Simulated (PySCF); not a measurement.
Gas-phase reaction: trisilylamine + 2 NH2 = 3 H2SiNH + 4 H

Method: PySCF energies plus ideal-gas RRHO corrections (1 bar). † marks an energy on the PBE0/def2-TZVP geometry and frequencies; other levels use their own. 6-31G* has spherical d functions here. Open shells (unrestricted): NH2 (multiplicity 2), H (multiplicity 2); the rest are closed-shell singlets. H2SiNH: computed as isolated molecules; such fragments, hydroxides, amides, oligomers or adducts are transient or little studied in the gas. The harmonic model lacks anharmonicity and excited electronic states, which grow with temperature; levels with a mode under 35 cm⁻¹ are left out. Internal rotation in trisilylamine is treated as a harmonic vibration of one conformer, which makes the entropy rough.

ΔH° and ΔS° at 298 K: BLYP/def2-TZVP† 983 kJ, 440 J/K; HF/6-31G* 1127 kJ, 447 J/K; PBE/def2-SVP 988 kJ, 430 J/K.

**Question.** With the heat capacities included, give log10 K (1 bar) at 600, 1000, 1200, 1800, 2000 K from BLYP/def2-TZVP†, HF/6-31G*, PBE/def2-SVP.

**Answer.** 
```json
[
 {"T (K)": "600", "BLYP/def2-TZVP†": "-62.2", "HF/6-31G*": "-74.4", "PBE/def2-SVP": "-63.2"},
 {"T (K)": "1000", "BLYP/def2-TZVP†": "-27.5", "HF/6-31G*": "-34.6", "PBE/def2-SVP": "-28.3"},
 {"T (K)": "1200", "BLYP/def2-TZVP†": "-18.8", "HF/6-31G*": "-24.6", "PBE/def2-SVP": "-19.5"},
 {"T (K)": "1800", "BLYP/def2-TZVP†": "-4.2", "HF/6-31G*": "-7.9", "PBE/def2-SVP": "-5.0"},
 {"T (K)": "2000", "BLYP/def2-TZVP†": "-1.3", "HF/6-31G*": "-4.6", "PBE/def2-SVP": "-2.0"}
]
```
